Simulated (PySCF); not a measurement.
Trifluoroiodomethane, CF3I, SMILES FC(F)(F)I, singlet (PBE0/def2-SVP optimised geometry):

```
5

F     -0.872     0.922     0.000
C     -0.445    -0.325     0.000
F      0.873    -0.325     0.000
F     -0.873    -0.922     1.095
I     -1.185    -1.364    -1.748
```

Level of theory: PBE0/def2-TZVP, def2 effective core potentials past Kr in PySCF.

### Question
What are the frontier orbital energies and the dipole moment?

### Answer
HOMO-2 -10.45 eV, HOMO-1 -8.22 eV, HOMO -8.22 eV, LUMO -1.85 eV, LUMO+1 2.85 eV; dipole moment 0.59 D.

On the same geometry PBE/def2-TZVP, def2 effective core potentials past Kr (PySCF 2.14.0) gives HOMO-2 -9.02 eV, HOMO-1 -6.97 eV, HOMO -6.97 eV, LUMO -2.71 eV, LUMO+1 1.76 eV; dipole moment 0.40 D.
